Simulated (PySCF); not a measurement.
Gas-phase reaction: BH + 2 H2O = HBO2 + 2 H2

Energies from PySCF, thermal terms from the rigid-rotor harmonic-oscillator model, ideal gas at 1 bar. Table values come from the NASA 1993 polynomials. † marks an energy on the PBE0/def2-TZVP geometry and frequencies; other levels use their own. All species are closed-shell singlets. The table's entry may be an old estimate for BH, HBO2 (not checked at source).

PBE/def2-SVP gives ΔH°(298 K) = -606.4 kJ.

### Question
What does PBE/def2-TZVP† give, and where does the table lie?

### Answer
PBE/def2-TZVP†: -559.9 kJ. Table: -519.6 kJ.
